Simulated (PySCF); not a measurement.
Gas-phase reaction: 2 AlH3.NH3 ⇌ Al2H6 + 3 H2 + N2

Energies from PySCF, thermal terms from the rigid-rotor harmonic-oscillator model, ideal gas at 1 bar. † marks an energy on the PBE0/def2-TZVP geometry and frequencies; other levels use their own. MP2 and CCSD(T) freeze the core. 6-31G* has spherical d functions here. All species are closed-shell singlets. Adducts (AlH3.NH3) have no counterpoise correction, and HF, PBE, BLYP, B3LYP and PBE0 lack dispersion. AlH3.NH3, Al2H6: computed as isolated molecules; such fragments, hydroxides, amides, oligomers or adducts are transient or little studied in the gas. MP2 isn't extrapolated to the basis-set limit; its ΔH°(298 K) is 174.7 kJ in def2-SVP and 170.5 kJ in def2-TZVPP. CCSD(T) isn't extrapolated to the basis-set limit; its ΔH°(298 K) is 168.5 kJ in def2-SVP and 168.5 kJ in def2-TZVPP. The harmonic model lacks anharmonicity and excited electronic states, which grow with temperature; levels with a mode under 35 cm⁻¹ are left out.

ΔH° and ΔS° at 298 K: CCSD(T)/def2-TZVPP† 168 kJ, 318 J/K; HF/6-31G* 162 kJ, 316 J/K; M06-2X/def2-TZVP† 172 kJ, 318 J/K; MP2/def2-TZVPP† 170 kJ, 318 J/K; PBE/def2-TZVP† 179 kJ, 318 J/K.

With the heat capacities included, give log10 K (1 bar) at 500, 800, 1000, 1200, 2500 K from CCSD(T)/def2-TZVPP†, HF/6-31G*, M06-2X/def2-TZVP†, MP2/def2-TZVPP†, PBE/def2-TZVP†.


| T (K) | CCSD(T)/def2-TZVPP† | HF/6-31G* | M06-2X/def2-TZVP† | MP2/def2-TZVPP† | PBE/def2-TZVP† |
|---|---|---|---|---|---|
| 500 | -0.8 | -0.2 | -1.1 | -1.0 | -1.9 |
| 800 | 6.2 | 6.6 | 6.0 | 6.1 | 5.5 |
| 1000 | 8.6 | 8.8 | 8.4 | 8.4 | 8.0 |
| 1200 | 10.1 | 10.4 | 10.0 | 10.0 | 9.7 |
| 2500 | 14.0 | 14.2 | 13.9 | 13.9 | 13.7 |
